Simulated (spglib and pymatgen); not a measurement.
Space group Fd-3m, origin choice 1 (No. 227); a = 6.881 Å, b = 6.881 Å, c = 6.881 Å, α = 90.00°, β = 90.00°, γ = 90.00°

```csv
atom,site,symmetry,x,y,z
Hf,8b,-43m,0.5000,0.5000,0.5000
Co,16c,.-3m,0.1250,0.1250,0.1250
```

Question: How many optical modes are there at Γ, of which symmetry, and which show in IR and Raman spectra?

Answer: Point group m-3m, 6 atoms in the primitive cell, 18 modes. Γ = T2g + A2u + Eu + 3T1u + T2u. Acoustic: T1u. IR active: 2T1u. Raman active: T2g. Silent: A2u + Eu + T2u. (Labels as in phonopy's character tables, standard setting.)

Structure: Materials Project mp-2337, relaxed with DFT. By spglib and pymatgen, symprec 0.01 Å.
